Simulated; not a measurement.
Band structure of SrAl2 (P1, 6 atoms in the cell).

```
CELL_PARAMETERS angstrom
      0.00000     4.12875     4.12875
      4.12875     0.00000     4.12875
      4.12875     4.12875     0.00000
ATOMIC_POSITIONS crystal
  Sr 0.99459 0.98938 0.00871
  Sr 0.25824 0.25768 0.24565
  Al 0.62351 0.61752 0.62898
  Al 0.12190 0.62370 0.63453
  Al 0.62450 0.63207 0.11010
  Al 0.62726 0.12965 0.62204
```

Method: LDA (PW92), PAW files made with PBE (plane waves).

Settings: kpoints.mp_grid.grid = 4 4 4; hamiltonian.xc = lda; hamiltonian.pseudopotentials = {kind: paw} (an earlier, softer set of the program's PAW files); scf.occupations.method = gaussian; scf.occupations.width = 0.0073 Ry; kpoints.band_path.npoints = 8.

The starting cell comes from a database of computed structures (which also holds hypothetical and non-ambient phases and stackings), without a prior relaxation at this level. Its atoms were displaced at random from the sites of space group no. 227.

Levels in eV from the Fermi level, bands 13 to 20:
```
point     13     14     15     16     17     18    19    20
-----  -----  -----  -----  -----  -----  -----  ----  ----
Γ      -2.22  -1.50  -1.45  -1.42  -1.00  -0.99  1.43  3.50
X      -2.23  -2.22   0.92   0.98   1.62   1.68  1.72  1.75
W      -0.84  -0.79  -0.56  -0.52   1.33   1.51  2.49  2.67
K      -1.91  -0.82   0.07   0.09   0.85   1.51  2.36  2.57
L      -2.46  -0.84  -0.81   0.94   1.05   1.07  2.28  2.37
U      -1.90  -0.81   0.00   0.13   0.90   1.45  2.35  2.60
```

Bands cross the Fermi level along this path, so the cell is metallic at this level.

Keys are those of the program.
